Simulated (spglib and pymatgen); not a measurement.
**MnCrSb2 structure problem**

The cell below is in an arbitrary setting: basis, origin, orientation and order of atoms are not standard.

```
CELL_PARAMETERS angstrom
      2.47123    -2.59365    -5.98434
     -6.60637     2.21186     0.33144
      3.13779     1.66598     1.94395
ATOMIC_POSITIONS crystal
  Cr 0.60678 0.95365 0.85960
  Mn 0.60678 0.45365 0.35960
  Sb 0.94011 0.53766 0.11028
  Sb 0.27344 0.36964 0.60892
```

**Question.** What is the symmetry of this crystal? Give space group, standard cell and sites.

**Answer.** Trigonal, point group -3m, Pearson symbol hP4; the primitive cell holds 4 atoms. Sites, in one of the equivalent choices of origin:

Space group P-3m1 (No. 164); a = b = 4.0497 Å, c = 5.6786 Å, α = β = 90.00°, γ = 120.00°

```csv
atom,site,symmetry,x,y,z
Mn,1a,-3m.,0.0000,0.0000,0.0000
Cr,1b,-3m.,0.0000,0.0000,0.5000
Sb,2d,3m.,0.3333,0.6667,0.2493
```

Structure: Materials Project mp-1221668, relaxed with DFT. Analysis: spglib and pymatgen, 0.01 Å.
